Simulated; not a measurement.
A set of related cells and their band gap.

Cell A: SiC (3C, zinc blende, F-43m), 216 atoms in the cell, the relaxed perfect crystal repeated, atoms not moved again, k-point mesh 2×2×2 on the run's own vectors.

Cell B: a supercell of 216 sites of SiC (3C, zinc blende, F-43m) with Si on a C site (4 Si at 2.16 Å); spin state with PBE: run without spin, k-point mesh 2×2×2.
```xyz
216
Lattice="13.1392 0.0000 0.0000 0.0000 13.1392 0.0000 0.0000 0.0000 13.1392" Properties=species:S:1:pos:R:3 pbc="T T T"
Si     1.0933     1.0933     3.2831
Si     1.0944     3.2814     1.0954
Si     3.2814     1.0944     1.0954
Si     3.2788     3.2788     3.2790
C      0.0000     0.0000     0.0020
C      0.0000     2.1878     2.1899
C      2.1878     0.0000     2.1899
C      2.1881     2.1881     0.0017
Si     1.0858     1.0858     7.6624
Si     1.0891     3.2788     5.4686
Si     3.2788     1.0891     5.4686
Si     3.2485     3.2485     7.6613
C      0.0000     0.0000     4.3777
C     -0.0005     2.1855     6.5657
C      2.1855    -0.0005     6.5657
C      2.1866     2.1866     4.3765
Si     1.0944     1.0944    12.0477
Si     1.0905     3.2792     9.8566
Si     3.2792     1.0905     9.8566
Si     3.2825     3.2825    12.0466
C      0.0000     0.0000     8.7594
C      0.0005     2.1855    10.9532
C      2.1855     0.0005    10.9532
C      2.1681     2.1681     8.7607
Si     1.0858     5.4725     3.2756
Si     1.0858     7.6667     1.1041
Si     3.2792     5.4724     1.0993
Si     3.2792     7.6667     3.2804
C      0.0005     4.3758     0.0043
C      0.0000     6.5696     2.1899
C      2.1855     4.3758     2.1894
C      2.1681     6.5683     0.0218
Si     1.0931     5.4722     7.6620
Si     1.0905     7.6667     5.4690
Si     3.2485     5.4714     5.4383
Si     3.2738     7.6674     7.6616
C     -0.0005     4.3758     4.3754
C      0.0000     6.5696     6.5674
C      2.1801     4.3725     6.5624
C      2.1681     6.5708     4.3579
Si     1.0905     5.4724    12.0499
Si     1.0931     7.6670     9.8569
Si     3.2738     5.4718     9.8572
Si     3.2485     7.6677    12.0806
C      0.0000     4.3775     8.7594
C      0.0000     6.5696    10.9515
C      2.1839     4.3755    10.9535
C      2.1878     6.5696     8.7594
Si     1.0944     9.8578     3.2843
Si     1.0933    12.0459     1.0966
Si     3.2788     9.8604     1.1007
Si     3.2814    12.0447     3.2843
C     -0.0005     8.7634     0.0043
C      0.0000    10.9513     2.1899
C      2.1855     8.7634     2.1904
C      2.1866    10.9526     0.0032
Si     1.0905     9.8600     7.6623
Si     1.0944    12.0447     5.4712
Si     3.2825     9.8567     5.4723
Si     3.2792    12.0486     7.6623
C      0.0005     8.7634     4.3754
C      0.0005    10.9536     6.5657
C      2.1839     8.7636     6.5654
C      2.1881    10.9511     4.3780
Si     1.0891     9.8604    12.0502
Si     1.0858    12.0534     9.8565
Si     3.2485     9.8907     9.8576
Si     3.2788    12.0500    12.0502
C      0.0000     8.7617     8.7594
C     -0.0005    10.9536    10.9532
C      2.1801     8.7666    10.9565
C      2.1681    10.9711     8.7582
Si     5.4725     1.0858     3.2756
Si     5.4724     3.2792     1.0993
Si     7.6667     1.0858     1.1041
Si     7.6667     3.2792     3.2804
C      4.3758     0.0005     0.0043
C      4.3758     2.1855     2.1894
C      6.5696     0.0000     2.1899
C      6.5683     2.1681     0.0218
Si     5.4722     1.0931     7.6620
Si     5.4714     3.2485     5.4383
Si     7.6667     1.0905     5.4690
Si     7.6674     3.2738     7.6616
C      4.3758    -0.0005     4.3754
C      4.3725     2.1801     6.5624
C      6.5696     0.0000     6.5674
C      6.5708     2.1681     4.3579
Si     5.4724     1.0905    12.0499
Si     5.4718     3.2738     9.8572
Si     7.6670     1.0931     9.8569
Si     7.6677     3.2485    12.0806
C      4.3775     0.0000     8.7594
C      4.3755     2.1839    10.9535
C      6.5696     0.0000    10.9515
C      6.5696     2.1878     8.7594
Si     5.4722     5.4722     3.2829
Si     5.4722     7.6670     1.0968
Si     7.6670     5.4722     1.0968
Si     7.6670     7.6670     3.2829
C      4.3755     4.3755     0.0059
C      4.3775     6.5696     2.1899
C      6.5696     4.3775     2.1899
C      6.5696     6.5696     0.0021
Si     5.3212     5.3212     7.5110
Si     5.4718     7.6674     5.4637
Si     7.6674     5.4718     5.4637
Si     7.8180     7.8180     7.5110
C      4.3725     4.3725     4.3700
C      4.3214     6.5702     6.5113
C      6.5702     4.3214     6.5113
C      6.5696     6.5696     4.3777
Si     5.4718     5.4718    12.0552
Si     5.3212     7.8180    10.0079
Si     7.8180     5.3212    10.0079
Si     7.6674     7.6674    12.0552
C      4.3214     4.3214     8.7601
C      4.3214     6.5690    11.0076
C      6.5690     4.3214    11.0076
Si     6.5696     6.5696     8.7594
Si     5.4724     9.8600     3.2804
Si     5.4725    12.0534     1.1041
Si     7.6667     9.8600     1.0993
Si     7.6667    12.0534     3.2756
C      4.3725     8.7666     0.0098
C      4.3758    10.9536     2.1904
C      6.5696     8.7617     2.1899
C      6.5708    10.9711     0.0218
Si     5.4718     9.8654     7.6616
Si     5.4724    12.0486     5.4690
Si     7.6677     9.8907     5.4383
Si     7.6670    12.0461     7.6620
C      4.3755     8.7636     4.3738
C      4.3755    10.9552     6.5654
C      6.5690     8.8178     6.5113
C      6.5683    10.9711     4.3579
Si     5.4714     9.8907    12.0806
Si     5.4722    12.0461     9.8569
Si     7.6674     9.8654     9.8572
Si     7.6667    12.0486    12.0499
C      4.3214     8.8178     8.7588
C      4.3725    10.9591    10.9565
C      6.5702     8.8178    11.0076
C      6.5696    10.9514     8.7594
Si     9.8578     1.0944     3.2843
Si     9.8604     3.2788     1.1007
Si    12.0459     1.0933     1.0966
Si    12.0447     3.2814     3.2843
C      8.7634    -0.0005     0.0043
C      8.7634     2.1855     2.1904
C     10.9513     0.0000     2.1899
C     10.9526     2.1866     0.0032
Si     9.8600     1.0905     7.6623
Si     9.8567     3.2825     5.4723
Si    12.0447     1.0944     5.4712
Si    12.0486     3.2792     7.6623
C      8.7634     0.0005     4.3754
C      8.7636     2.1839     6.5654
C     10.9536     0.0005     6.5657
C     10.9511     2.1881     4.3780
Si     9.8604     1.0891    12.0502
Si     9.8907     3.2485     9.8576
Si    12.0534     1.0858     9.8565
Si    12.0500     3.2788    12.0502
C      8.7617     0.0000     8.7594
C      8.7666     2.1801    10.9565
C     10.9536    -0.0005    10.9532
C     10.9711     2.1681     8.7582
Si     9.8600     5.4724     3.2804
Si     9.8600     7.6667     1.0993
Si    12.0534     5.4725     1.1041
Si    12.0534     7.6667     3.2756
C      8.7666     4.3725     0.0098
C      8.7617     6.5696     2.1899
C     10.9536     4.3758     2.1904
C     10.9711     6.5708     0.0218
Si     9.8654     5.4718     7.6616
Si     9.8907     7.6677     5.4383
Si    12.0486     5.4724     5.4690
Si    12.0461     7.6670     7.6620
C      8.7636     4.3755     4.3738
C      8.8178     6.5690     6.5113
C     10.9552     4.3755     6.5654
C     10.9711     6.5683     4.3579
Si     9.8907     5.4714    12.0806
Si     9.8654     7.6674     9.8572
Si    12.0461     5.4722     9.8569
Si    12.0486     7.6667    12.0499
C      8.8178     4.3214     8.7588
C      8.8178     6.5702    11.0076
C     10.9591     4.3725    10.9565
C     10.9514     6.5696     8.7594
Si     9.8604     9.8604     3.2790
Si     9.8578    12.0447     1.0954
Si    12.0447     9.8578     1.0954
Si    12.0459    12.0459     3.2831
C      8.7636     8.7636     0.0059
C      8.7634    10.9536     2.1894
C     10.9536     8.7634     2.1894
C     10.9511    10.9511     0.0017
Si     9.8907     9.8907     7.6613
Si     9.8604    12.0500     5.4686
Si    12.0500     9.8604     5.4686
Si    12.0534    12.0534     7.6624
C      8.7666     8.7666     4.3700
C      8.7666    10.9591     6.5624
C     10.9591     8.7666     6.5624
C     10.9526    10.9526     4.3765
Si     9.8567     9.8567    12.0466
Si     9.8600    12.0486     9.8566
Si    12.0486     9.8600     9.8566
Si    12.0447    12.0447    12.0477
C      8.8178     8.8178     8.7601
C      8.7636    10.9552    10.9535
C     10.9552     8.7636    10.9535
C     10.9711    10.9711     8.7607
```

Computed with an electronic-structure code (plane waves, PAW), the program's default PAW set, cutoff 420 eV, 500 eV for r2SCAN. The structures are at rest with PBE, within the held lattices; other levels are single points on them. Neutral cells; Fermi-Dirac smearing of at most 0.05 eV in the solids, energies taken to zero width. The lattices are those relaxed with PBE, so at other levels the solids can be strained, which adds to the spread. Larger cells are relaxed from a start prepared with the learned potential CHGNet, on a coarser mesh till forces fall under 0.03 eV/Å, which some starts already meet. The structures are the rest points that the relaxations reached, not proven lowest. Values are for these cell sizes. A dispersion term ran beside these levels; it doesn't touch the electrons. Gaps are highest filled to lowest empty Kohn-Sham level on the run's k-point mesh, states of defects and surfaces included; edges off the mesh make the true gap smaller, and under 0.08 eV counts as none; a gap is called direct where the least direct separation is within 0.02 eV of it.

Q: Predict the band gap (eV) of each cell with r2SCAN.

A: 
```tsv
cell	r2SCAN
A	1.72
B	1.43
```

With r2SCAN the value of A exceeds that of B by 0.29 eV.

Q: How do the other levels compare?

A: 
| cell | PBE |
|---|---|
| A | 1.37 |
| B | 1.10 |

With PBE the value of A exceeds that of B by 0.27 eV.

The program is a code for electronic structure.
